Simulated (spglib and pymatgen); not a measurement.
Simulated powder pattern, Cu Kα1, λ = 1.54056 Å (kinematic, ideal powder, no thermal factors, no anomalous dispersion; the 14 strongest lines at most, above 1 %, up to 2θ = 90°):

```tsv
2θ (°)	I/Imax (%)
20.22	21
23.38	21
24.19	30
29.01	55
31.10	52
33.54	74
33.90	100
35.39	21
49.56	27
51.67	30
55.34	26
55.49	24
67.56	17
81.42	17
```

**Question.** Which structure gives this pattern?
A) Nd5Si3C, P6₃/mcm (No. 193), a = b = 8.7778 Å, c = 6.7267 Å, α = β = 90.00°, γ = 120.00°
B) Dy5Si3C, P6₃/mcm (No. 193), a = b = 8.4643 Å, c = 6.3824 Å, α = β = 90.00°, γ = 120.00°
C) NdSi2Ni9, I4₁/amd, origin choice 1 (No. 141), a = b = 9.7307 Å, c = 6.1444 Å, α = β = γ = 90.00°
D) Lu5Si3C, P6₃/mcm (No. 193), a = b = 8.2400 Å, c = 6.2361 Å, α = β = 90.00°, γ = 120.00°

**Answer.** A, Nd5Si3C, P6₃/mcm (No. 193), a = b = 8.7778 Å, c = 6.7267 Å, α = β = 90.00°, γ = 120.00°

Other candidates: Lu5Si3C, DFT-relaxed, Materials Project mp-1106069; NdSi2Ni9, DFT-relaxed, Materials Project mp-1190833; Dy5Si3C, DFT-relaxed, Materials Project mp-1105665.

Structure: Materials Project mp-1189002, relaxed with DFT. By spglib and pymatgen, symprec 0.01 Å.
